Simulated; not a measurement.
# Rb3N (built on the sites of a database entry of Na3N): following an unstable mode

Aim: this structure of Rb3N (built on the sites of a database entry of Na3N) is to be tested for unstable modes, and one is followed downhill.

Calculated with an electronic-structure code; DFT r2SCAN, scalar-relativistic, plane waves, PAW.

The structure was built from a prototype and need not be the compound's stable phase.

## Step 1: The structure

The structure is cubic, space group Fm-3m (No. 225). Conventional cell: a = 7.614 Å, b = 7.614 Å, c = 7.614 Å, α = 90.00°, β = 90.00°, γ = 90.00°. Rb has 8 Rb at 3.30 Å and 6 N at 3.81 Å nearest. Nearest to Rb lie 4 Rb at 3.30 Å and 4 N at 3.30 Å. Nearest to N lie 14 Rb at 3.30 to 3.81 Å. Farther neighbours and most contacts between anions are not listed.

## Step 2: Response at finite wavevector

The cell comes from relaxations at this level that are not shown. Stability and thermal properties need the whole zone. Linear response on a 4×4×4 q mesh gives force constants as far as a supercell of that size would, and the tensors from the zone-centre run are typed in so that the long-range dipole term is interpolated apart.

File input.yaml:

```yaml
crystal:
  lattice:
    - [0.0, 3.806788661, 3.806788661]
    - [3.806788661, 0.0, 3.806788661]
    - [3.806788661, 3.806788661, 0.0]
  atoms:
    - { symbol: Rb, position: [0.5, 0.5, 0.5] }
    - { symbol: Rb, position: [0.75, 0.75, 0.75] }
    - { symbol: Rb, position: [0.25, 0.25, 0.25] }
    - { symbol: "N", position: [0.0, 0.0, 0.0] }
kpoints:
  mp_grid: { grid: [8, 8, 8] }
hamiltonian:
  xc: r2scan
scf:
  occupations: { method: fixed }
output:
  eigenvalues: true
phonons:
  method: dfpt
  qmesh: [4, 4, 4]
  temperatures: { t_max: 1000, t_step: 50 }
  qpath:
    path:
      - [[0.0, 0.0, 0.0], [0.5, 0.0, 0.5], [0.625, 0.25, 0.625]]
      - [[0.375, 0.375, 0.75], [0.0, 0.0, 0.0], [0.5, 0.5, 0.5], [0.5, 0.25, 0.75], [0.5, 0.0, 0.5]]
    npoints: 10
  non_analytic_term:
    high_frequency_dielectric_tensor: [[6.9855, 0.0, 0.0], [0.0, 6.9855, 0.0], [0.0, 0.0, 6.9855]]
    born_effective_charges:
      - { species: Rb, tensor: [[1.135, 0.0, 0.0], [0.0, 1.135, 0.0], [0.0, 0.0, 1.135]] }
      - { species: Rb, tensor: [[0.8025, 0.0, 0.0], [0.0, 0.8025, 0.0], [0.0, 0.0, 0.8025]] }
      - { species: Rb, tensor: [[0.8025, 0.0, 0.0], [0.0, 0.8025, 0.0], [0.0, 0.0, 0.8025]] }
      - { species: "N", tensor: [[-2.7399, 0.0, 0.0], [0.0, -2.7399, 0.0], [0.0, 0.0, -2.7399]] }
    source: "zone-centre run at this cell"
```

On the command line:

```sh
$ dft run input.yaml --threads 8 --pin off --max-ram 14336MiB --backend cpu --events-out ev --progress --plain --runs-dir out
```

Numbers of over 12 decimals in the logs are rounded to 6 here.

Log:

```text
Warning: phonons: the dynamical matrix that this run interpolates holds no multipole term above the dipole-dipole one, and a site of this crystal is no centre of inversion, so its interpolated transverse optical and acoustic branches and sound speeds can stay off near Gamma, and the density of states and the thermodynamics with them. What a run solves at a wave vector of phonons.qpoints, Gamma apart, where the deck admits one, is free of this, and under fd what a larger phonons.supercell samples
Engine: dft, aarch64-unknown-linux-gnu
Pseudopotentials: kind: paw
Pseudopotential: Rb, paw, valence charge 9, recommended cutoff 500 eV (meta_gga), Rb.paw
Pseudopotential: N, paw, valence charge 5, recommended cutoff 500 eV (meta_gga), N.paw
Functional definition: r2SCAN
  parameter k0 = 0.174
  parameter k1 = 0.065
  parameter a1 = 4.9479
  exchange = r2scan_x(k0 = k0, k1 = k1, a1 = a1)
  correlation = r2scan_c
Crystal: 4 atoms, lattice volume = 110.333 Å³
Basis set: ecut = 500 eV, 2741 PW (Γ), exchange–correlation on 320×320×320 points (512 copies of the dense FFT grid, shifted against one another)
Bands: 20, of which v1, the nominal top of the filled ones, is band 16 counted from 1 (15 counted from 0)
Symmetry: 48 space group operations
k-points: 95 of 512 (irreducible under 4 space group operations, time reversal used)
Non-local potential: Rb, projectors of the file, l = 0: 3, l = 1: 2, l = 2: 2
Non-local potential: N, projectors of the file, l = 0: 2, l = 1: 2, l = 2: 1
PAW form: soft (Blöchl's): semilocal exchange-correlation on the pseudo side does not see the compensation charge
PAW frozen core: Rb, regenerated for the run's functional (the file was generated under x = pbe(κ = 0.804, μ = 0.219515), c = pbe(β = 0.066725))
PAW frozen core: N, regenerated for the run's functional (the file was generated under x = pbe(κ = 0.804, μ = 0.219515), c = pbe(β = 0.066725))
PAW one-centre angular grid: Rb, 302 points (default); XC on 160 Gauss nodes
PAW one-centre angular grid: N, 302 points (default); XC on 160 Gauss nodes
Initial density: superposition of atomic densities (neutral atoms: chi_scale 0, normalization atom), corrected by the library's trained network
Initial wavefunctions: pseudopotential atomic-orbital guess
Functional: x = r2scan, c = r2scan; τ floored in thin density (d = 2e-4 eV/Å³)
SCF iter   1: F=—  HF=-10215.642206 eV  |F-HF|=—  |Δ(HF+E_count)|=         —  Δρ=6.89e-3  dr2=9.28e-2  dr2_τ=2.07e-2  ethr=1.77e-3  ⟨swp⟩=7.0  Hψ=9747  notcnv=0  defer=46
preconditioner: auto → none  [insulator: Δε(μ)=0.580 eV  Ē_g=13.242 eV  n_scr=14 (ndim 8)  ℏωp=18.0 eV  f_vac=0.000  ε∞_Penn≈2.9]
SCF iter   2: F=—  HF=-10215.712576 eV  |F-HF|=—  |Δ(HF+E_count)|=   7.04e-2  Δρ=1.26e-2  dr2=2.35e-1  dr2_τ=2.15e-2  ethr=2.90e-4  ⟨swp⟩=3.9  Hψ=4341  notcnv=0  defer=179  recentre
SCF iter   3: F=—  HF=-10215.684213 eV  |F-HF|=—  |Δ(HF+E_count)|=   2.84e-2  Δρ=4.05e-3  dr2=2.78e-2  dr2_τ=8.23e-4  ethr=2.90e-4  ⟨swp⟩=2.5  Hψ=2548  notcnv=0  defer=174
SCF iter   4: F=—  HF=-10215.680350 eV  |F-HF|=—  |Δ(HF+E_count)|=   3.86e-3  Δρ=1.19e-3  dr2=1.59e-3  dr2_τ=1.40e-4  ethr=8.70e-5  ⟨swp⟩=2.9  Hψ=2524  notcnv=0  defer=176
SCF iter   5: F=—  HF=-10215.680256 eV  |F-HF|=—  |Δ(HF+E_count)|=   9.42e-5  Δρ=2.85e-4  dr2=1.04e-4  dr2_τ=8.87e-6  ethr=4.97e-6  ⟨swp⟩=2.0  Hψ=2481  notcnv=0  defer=179
SCF iter   6: F=—  HF=-10215.680259 eV  |F-HF|=—  |Δ(HF+E_count)|=   3.16e-6  Δρ=1.01e-4  dr2=1.97e-5  dr2_τ=6.28e-7  ethr=3.24e-7  ⟨swp⟩=2.0  Hψ=2115  notcnv=0  defer=163
SCF iter   7: F=—  HF=-10215.680255 eV  |F-HF|=—  |Δ(HF+E_count)|=   4.04e-6  Δρ=8.51e-6  dr2=8.26e-8  dr2_τ=3.78e-9  ethr=6.15e-8  ⟨swp⟩=2.0  Hψ=2183  notcnv=0  defer=21
SCF iter   8: F=—  HF=-10215.680255 eV  |F-HF|=—  |Δ(HF+E_count)|=   1.92e-7  Δρ=1.05e-6  dr2=1.17e-9  dr2_τ=2.72e-10  ethr=2.58e-10  ⟨swp⟩=2.9  Hψ=3105  notcnv=0  defer=7
SCF iter   9: F=—  HF=-10215.680255 eV  |F-HF|=—  |Δ(HF+E_count)|=  3.24e-10  Δρ=1.78e-7  dr2=1.95e-11  dr2_τ=5.06e-12  ethr=3.66e-12  ⟨swp⟩=2.0  Hψ=3371  notcnv=0  defer=7
SCF iter  10: F=-10215.680255 eV  HF=-10215.680255 eV  |F-HF|=1.82e-12  |Δ(HF+E_count)|=  2.18e-11  Δρ=2.91e-8  dr2=1.15e-12  dr2_τ=1.52e-13  ethr=1.00e-12  ⟨swp⟩=9.1  Hψ=12415  notcnv=0
SCF 1 converged in 10 iterations: F = -10215.680255 eV  dr2 = 1.15e-12
  greatest PAW one-centre occupation: 0.974 electrons in one spin orbital (limit 2), on the Rb atom at site 2 (counted from 0), in its partial waves of l = 0
DFPT response loops at Γ: preconditioner auto → Resta (q_TF=auto, 2.220 Å⁻¹)  ε∞=11.5 (no band partly filled); β = 1.00, the filter's whole step (`scf.mixing.beta` (0.50) is not read by the response loops at its default; to damp them type it under 1.00, their step now; it binds the ground state too); Broyden in place of MSR1
NSCF: frozen V_eff on 29 k-points
NSCF: frozen V_eff on 576 k-points
DFPT response loops at q = (0, 0, 0.25) (fractional): mixed as the last ones told, above
NSCF: frozen V_eff on 300 k-points
DFPT response loops at q = (0, 0, -0.5) (fractional): mixed as the last ones told, above
NSCF: frozen V_eff on 328 k-points
DFPT response loops at q = (0, 0.25, 0.25) (fractional): mixed as the last ones told, above
NSCF: frozen V_eff on 1024 k-points
DFPT response loops at q = (0, 0.25, -0.5) (fractional): mixed as the last ones told, above
NSCF: frozen V_eff on 576 k-points
DFPT response loops at q = (0, 0.25, -0.25) (fractional): mixed as the last ones told, above
NSCF: frozen V_eff on 190 k-points
DFPT response loops at q = (0, -0.5, -0.5) (fractional): mixed as the last ones told, above
NSCF: frozen V_eff on 328 k-points
DFPT response loops at q = (0.25, -0.5, -0.25) (fractional): mixed as the last ones told, above
SCF converged after 10 iterations
Free energy (F): -10215.680255 eV
Harris-Foulkes:  -10215.680255 eV  (|F-HF|=1.82e-12)
Internal energy: -10215.680255 eV  (E = F + TS)
E sigma→0 (E₀):  -10215.680255 eV
Fermi energy:    7.477666 eV
--- Per-component energies (eV) ---
  E_band       = -207.854233
  E_kinetic    = 704.475249
  E_local      = -1588.106392  (includes V_loc(G=0)·N_el)
  E_nonlocal   = 561.574104
  E_hartree    = 375.811383
  E_xc         = -433.614847
  E_vxc        = -537.039141  (∫ρ·V_xc dr)
  E_paw        = -8031.481444  (= ΣΔE_a)
  E_vpaw       = -129.698626  (= ΣTr[D̂ρ^β])
  E_aug_tail   = 0.000016  (compensation charges beyond the density's cutoff)
  E_vtau       = 29.317807  (kinetic-family band-sum trace: ∫τ·v_τ [+ j·A + Jᵃ·Aᵃ] dr)
  E_ewald      = -1803.867977
  E_core_change = -0.470347  (= ΣΔE_core)
  E_smearing   = -0.000000  (= −TS)
  E_closure    = 0.000000  (closes the sum)
  Σ components = -10215.680255   (vs F -10215.680255, Δ=0.00e0)
--- Band table (eV; the first three rows and the last of 95) ---
  k-point 0: bands = [... 12 lower, -3.9530, 7.1152, 7.1152, 7.1152, 7.9300, 9.1478, 9.1478, 12.0042]
  k-point 1: bands = [... 12 lower, -3.8974, 6.8774, 7.0826, 7.0826, 8.4560, 9.3902, 9.3902, 11.6752]
  k-point 2: bands = [... 12 lower, -3.8105, 6.7349, 7.0371, 7.0371, 9.3625, 10.0189, 10.0189, 11.0777]
  k-point 94: bands = [... 12 lower, -3.7012, 7.0279, 7.0279, 7.3072, 10.1847, 10.2569, 10.2569, 10.5421]
--- Phonons (Γ-DFPT): 3 representative perturbations + reference, on 95 of 512 k-points (Σ response iterations 21) ---
  k mesh reduced under 4 symmetry operations, with k and −k counted as one. Each operation leaves every solved perturbation unchanged. A smaller set is not considered because the functional reads the kinetic-energy density
  ASR residual: 9.406e-5 → 0.000e0 eV/Å²; symmetrization residual: 1.972e-6 eV/Å²
  ASR residual per site (eV/Å²): 7.08e-5 3.06e-5 3.06e-5 9.41e-5
  Γ frequencies (cm⁻¹): -70.61 -70.61 -70.61 0.00 0.00 0.00 89.57 89.57 89.57 109.81 109.81 109.81
--- Phonons (arbitrary-q DFPT): 8 irreducible q on the 4×4×4 mesh ---
  q = [0.0000, 0.0000, 0.0000] (star 1, of the zone-centre solve; hermiticity 2.00e-6, symmetrization 4.50e-10): -70.61 -70.61 -70.61 -0.00 -0.00 0.00 89.57 89.57 89.57 109.81 109.81 109.81
  q = [0.0000, 0.0000, 0.2500] (star 8, 3 solved perturbations on 288 of 512 k-point pairs; hermiticity 8.83e-7, symmetrization 2.06e-13): -56.12 -56.12 -10.25 -10.25 15.10 71.11 83.19 83.19 114.70 114.89 114.89 188.27
  q = [0.0000, 0.0000, -0.5000] (star 4, 3 solved perturbations on 150 of 512 k-point pairs; hermiticity 1.36e-6, symmetrization 4.86e-13): -35.41 -35.41 -29.18 -29.18 25.15 55.96 82.60 82.60 117.15 117.15 122.07 189.22
  q = [0.0000, 0.2500, 0.2500] (star 6, 6 solved perturbations in 792 linear systems a pass and spin channel, the states on 164 of 512 k-point pairs; hermiticity 2.56e-6, symmetrization 2.99e-13): -73.94 -73.94 -25.19 -25.19 39.21 73.54 73.54 75.20 105.96 127.30 127.30 187.82
  q = [0.0000, 0.2500, -0.5000] (star 24, 6 solved perturbations in 2400 linear systems a pass and spin channel, the states on 512 of 512 k-point pairs; hermiticity 4.10e-6, symmetrization 1.43e-13): -61.11 -40.20 -33.33 4.24 34.79 67.07 71.24 71.57 114.84 129.70 137.26 178.30
  q = [0.0000, 0.2500, -0.2500] (star 12, 6 solved perturbations in 1356 linear systems a pass and spin channel, the states on 288 of 512 k-point pairs; hermiticity 9.44e-7, symmetrization 2.00e-13): -42.70 -40.80 -14.88 -8.45 30.42 67.72 70.73 78.80 118.52 121.22 137.14 177.22
  q = [0.0000, -0.5000, -0.5000] (star 3, 6 solved perturbations in 462 linear systems a pass and spin channel, the states on 95 of 512 k-point pairs; hermiticity 1.29e-6, symmetrization 1.96e-13): -77.70 -77.70 -37.06 -37.06 41.14 54.90 64.99 64.99 105.53 137.74 137.74 188.47
  q = [0.2500, -0.5000, -0.2500] (star 6, 6 solved perturbations in 753 linear systems a pass and spin channel, the states on 164 of 512 k-point pairs; hermiticity 1.12e-6, symmetrization 2.45e-12): -44.97 -33.44 -28.91 -28.91 57.02 62.98 67.88 67.88 116.25 131.10 156.17 156.17
  sum rule: each row above includes the acoustic sum rule's correction from the zone centre's row sums; it moved no ω² by more than (1.35 cm⁻¹)²
  mesh force constants: q→R imaginary residual 4.11e-18; ASR residual 9.406e-5 → 0.000e0 eV/Å²; symmetrization residual 2.220e-15 eV/Å²
  interpolated dispersion: 63 rows × 12 modes
  density of states and harmonic sums: on the 16×16×16 q-mesh, interpolated from the force constants of a 4×4×4 supercell (with the dipole–dipole term of supplied tensors)
  largest difference from the sums on the solved wave vectors: F 8.78e-2 eV, S 1.01e-4 and C_V 1.42e-5 eV/K
  zero-point energy: 0.049875 eV/cell   skipped modes (ω ≤ 0): 556, of them read as no rigid motion or as one in doubt: 553 (3.803e0 modes/cell left out, lowest -77.70 cm⁻¹)   left out of the sums: 3.17e-1 of the cell's modes: C_V's classical limit lies that fraction below 3 k_B per atom; for a crystal, a wire or a layer, F and S can be off by more, and a phonons.interpolated_qmesh denser along its periods is the remedy for the sampling
```

It took 19 min on 8 threads of Arm Neoverse V2, shared host; peak memory 11 GiB.

In the SCF lines HF is the Harris–Foulkes energy and dr2 the Hartree energy of the density residual, in eV; the loop may stop once dr2 is under the threshold and the program's other checks hold. Hψ counts applications of the Hamiltonian.

Numbers from this step:

```yaml
gap_on_the_k_mesh: 0.4523 eV
volume_per_atom: 27.58 Å³
sum_rule_residual_before_enforcement: 9.41e-5 eV/Å²
lowest_frequency_on_the_path: -77.70 cm⁻¹
point_group: m-3m
highest_frequency_on_the_path_or_at_a_solved_wavevector: 189.8 cm⁻¹
highest_optical_mode_at_the_zone_centre_no_lo_to_term: 109.8 cm⁻¹
lowest_optical_zone_centre_mode: -70.61 cm⁻¹
lowest_mode_on_the_q_mesh_acoustic_modes_at_gamma_apart: -77.7 cm⁻¹
```

Frequencies (cm⁻¹) solved at each irreducible wavevector; negative means imaginary. Frequencies by wavevector, by row:

```csv
q in reciprocal lattice units,star,mode 1,mode 2,mode 3,mode 4,mode 10,mode 11,mode 12
0 0 0,1,-70.6,-70.6,-70.6,0,109.8,109.8,109.8
0 0 0.25,8,-56.1,-56.1,-10.2,-10.2,114.9,114.9,188.3
0 0 -0.5,4,-35.4,-35.4,-29.2,-29.2,117.2,122.1,189.2
0 0.25 0.25,6,-73.9,-73.9,-25.2,-25.2,127.3,127.3,187.8
0 0.25 -0.5,24,-61.1,-40.2,-33.3,4.2,129.7,137.3,178.3
0 0.25 -0.25,12,-42.7,-40.8,-14.9,-8.4,121.2,137.1,177.2
0 -0.5 -0.5,3,-77.7,-77.7,-37.1,-37.1,137.7,137.7,188.5
0.25 -0.5 -0.25,6,-45,-33.4,-28.9,-28.9,131.1,156.2,156.2
```

Interpolated from a 4×4×4 q mesh, with the LO-TO term (at Γ the limit along the path; where Γ stands inside the path, tables give the limit on arrival). The phonon branches at the labelled points (cm⁻¹):

```csv
point,branch 1,branch 2,branch 3,branch 4,branch 9,branch 10,branch 11,branch 12
Γ,-71,-71,0,0,103,110,110,181
halfway,-74,-74,-25,-25,106,127,127,188
X,-78,-78,-37,-37,106,138,138,188
halfway,-74,-59,-37,-29,108,136,139,184
U,-63,-36,-36,-14,117,132,146,171
jump to K,-63,-36,-36,-14,117,132,146,171
halfway,-56,-47,-23,14,113,118,127,184
Γ,-71,-71,0,0,103,110,110,181
halfway,-56,-56,-10,-10,115,115,115,188
L,-35,-35,-29,-29,117,117,122,189
halfway,-45,-33,-32,-29,119,125,139,175
W,-45,-33,-29,-29,116,131,156,156
halfway,-62,-52,-35,-13,109,135,140,179
X,-78,-78,-37,-37,106,138,138,188
```

Symmetry leaves 8 wavevectors to solve. The lowest mode among them, the acoustic zeros apart, lies at q = (0, -0.5, -0.5) and is imaginary, 77.7i cm⁻¹, so the energy falls along it.

## Step 3: The mode frozen in, largest atomic shift 0 Å

The mode followed lies at q = (0, -0.5, -0.5) with frequency 77.7i cm⁻¹ and is 2-fold degenerate, the softest among the wavevectors solved. At small amplitude the distorted cell has space group no. 59 by a symmetry search on the positions. The undistorted cell that holds it gives the zero of energy on the same k mesh.

System of this step: Rb3N (built on the sites of a database entry of Na3N). Symmetry: Fm-3m, No. 225, cubic system. Conventional cell: a = 7.614 Å, b = 7.614 Å, c = 7.614 Å, α = 90.00°, β = 90.00°, γ = 90.00°. Rb has 8 Rb at 3.30 Å and 6 N at 3.81 Å nearest. Nearest to Rb lie 4 Rb at 3.30 Å and 4 N at 3.30 Å. N has 14 Rb at 3.30 to 3.81 Å nearest. Farther neighbours and most contacts between anions are not listed.

File input.yaml:

```yaml
crystal:
  lattice:
    - [0.0, -3.806788661, -3.806788661]
    - [0.0, 3.806788661, -3.806788661]
    - [7.6135773221, 0.0, 0.0]
  atoms:
    - { symbol: Rb, position: [0.5, 0.5, 0.0] }
    - { symbol: Rb, position: [0.0, 0.0, 0.5] }
    - { symbol: Rb, position: [0.0, 0.5, 0.25] }
    - { symbol: Rb, position: [0.5, 0.0, 0.75] }
    - { symbol: Rb, position: [0.0, 0.5, 0.75] }
    - { symbol: Rb, position: [0.5, 0.0, 0.25] }
    - { symbol: "N", position: [0.5, 0.5, 0.5] }
    - { symbol: "N", position: [0.0, 1.0, 0.0] }
kpoints:
  mp_grid: { grid: [6, 6, 4] }
hamiltonian:
  xc: r2scan
scf:
  occupations: { method: gaussian, width: 0.02 }
output:
  forces: true
  stress: true
  eigenvalues: true
```

Log:

```text
[...]
Crystal: 8 atoms, lattice volume = 220.666 Å³
Basis set: ecut = 500 eV, 5519 PW (Γ), exchange–correlation on 160×160×240 points (64 copies of the dense FFT grid, shifted against one another)
Bands: 40, of which v1, the nominal top of the filled ones, is band 32 counted from 1 (31 counted from 0)
Symmetry: 32 space group operations
[...]
k-points: 30 of 144
[...]
k-point 0: bands = [... 28 lower, 7.1156, 7.1157, 7.4782, 7.4782, 7.9301, 9.1478, 9.1478, 9.2748, ... 3 higher]
  k-point 1: bands = [... 28 lower, 7.1673, 7.1673, 7.4239, 7.4239, 8.5407, 9.2941, 9.6399, 9.6448, ... 3 higher]
  k-point 2: bands = [... 28 lower, 7.2943, 7.2943, 7.2943, 7.2943, 9.5606, 9.5606, 9.7281, 9.7281, ... 3 higher]
  k-point 29: bands = [... 28 lower, 7.0283, 7.0283, 7.3077, 7.3077, 10.1847, 10.1847, 10.2569, 10.2569, ... 3 higher]
[key lines of the parts left out:]
SCF converged after 8 iterations
Free energy (F): -20431.359993 eV
Fermi energy:    7.704923 eV
P = ⅓ Tr σ = -0.0018 GPa (-0.018 kbar)
```

It took 3.9 s on 8 threads; peak memory 1.3 GiB.

This step gave:

```
pressure                         : -0.001845 GPa
gap on the k-mesh                : 0.4518 eV
energy from the undistorted cell : 0 meV/atom
```

At this level the gap is 0.45 eV on the k-mesh of the self-consistent run, which can miss the band edges.

## Step 4: The mode frozen in, largest atomic shift 0.45 Å

The atoms are moved along the unstable eigenvector, the largest shift by 0.45 Å, with the cell fixed.

input.yaml, the sections that differ from step 3:

```yaml
crystal:
  lattice:
    - [0.0, -3.806788661, -3.806788661]
    - [0.0, 3.806788661, -3.806788661]
    - [7.6135773221, 0.0, 0.0]
  atoms:
    - { symbol: Rb, position: [0.4883487773, 0.5, 0.0] }
    - { symbol: Rb, position: [0.0116512227, 0.0, 0.5] }
    - { symbol: Rb, position: [0.002685593, 0.5, 0.25] }
    - { symbol: Rb, position: [0.497314407, 0.0, 0.75] }
    - { symbol: Rb, position: [0.002685593, 0.5, 0.75] }
    - { symbol: Rb, position: [0.497314407, 0.0, 0.25] }
    - { symbol: "N", position: [0.416412998, 0.5, 0.5] }
    - { symbol: "N", position: [0.083587002, 1.0, 0.0] }
# kpoints, hamiltonian, scf, output: as in step 3
```

Log:

```text
[...]
Crystal: 8 atoms, lattice volume = 220.666 Å³
Basis set: ecut = 500 eV, 5519 PW (Γ), exchange–correlation on 160×160×240 points (64 copies of the dense FFT grid, shifted against one another)
Bands: 40, of which v1, the nominal top of the filled ones, is band 32 counted from 1 (31 counted from 0)
Symmetry: 8 space group operations
[...]
k-points: 48 of 144
[...]
k-point 0: bands = [... 28 lower, 7.0566, 7.1138, 7.2787, 7.3066, 7.9778, 9.2814, 9.4098, 9.4158, ... 3 higher]
  k-point 1: bands = [... 28 lower, 7.0564, 7.0967, 7.2561, 7.3704, 8.5156, 9.5034, 9.6680, 9.7750, ... 3 higher]
  k-point 2: bands = [... 28 lower, 7.1850, 7.1850, 7.2356, 7.2356, 9.4965, 9.4965, 9.8187, 9.8187, ... 3 higher]
  k-point 47: bands = [... 28 lower, 7.0627, 7.0627, 7.2753, 7.2753, 9.8999, 9.8999, 9.9803, 9.9803, ... 3 higher]
[key lines of the parts left out:]
SCF converged after 8 iterations
Free energy (F): -20431.405406 eV
Fermi energy:    7.700244 eV
P = ⅓ Tr σ = 0.5009 GPa (5.009 kbar)
```

Wall time 6.2 s (8 threads); peak memory 1.4 GiB.

This step gave:

```yaml
pressure: 0.5009 GPa
gap_on_the_k_mesh: 0.5557 eV
energy_from_the_undistorted_cell: -5.677 meV/atom
```

The energy, extrapolated to zero smearing, is -5.68 meV/atom against the undistorted cell.

The run ends at a pressure of 0.50 GPa, with forces up to 0.090 eV/Å.

## Step 5: Energy along the mode, all amplitudes (two of the runs are shown above)

An imaginary frequency means negative curvature, so the energy should fall and then rise again as anharmonic terms take over.

This step gave:

```
depth at the lowest point sampled  : 5.677 meV/atom
largest atomic shift at that point : 0.45 Å
```

Table of energy from the parent by largest atomic shift:

```csv
largest atomic shift (Å),energy from the parent (meV/atom)
0.000,0
0.040,-0.071
0.080,-0.28
0.140,-0.837
0.220,-1.95
0.320,-3.69
0.450,-5.68
0.600,-5.54
```

Displacement at unit largest shift by atom:

```csv
atom,x (Å),y (Å),z (Å),size
Rb1,0.000,0.099,0.099,0.140
Rb2,0.000,-0.099,-0.099,0.140
Rb3,0.000,-0.023,-0.023,0.033
Rb4,0.000,0.023,0.023,0.033
Rb5,0.000,-0.023,-0.023,0.033
Rb6,0.000,0.023,0.023,0.033
N7,0.000,0.707,0.707,1.000
N8,0.000,-0.707,-0.707,1.000
```

The lowest of the steps tried is at 0.45 Å, 5.68 meV/atom below the parent; the bottom of the well need not coincide with a step.

(Continued in part 2 of 3.)

[Logs are printed without paths, hosts, clocks, repeated set-up lines and the standing remarks that a program may print on its own settings, such as how far it seeks lower states.]

[Hosts, paths, dates, database ids (printed as entryN), source tags and the programs' standing remarks are cut or masked in the printed files.]
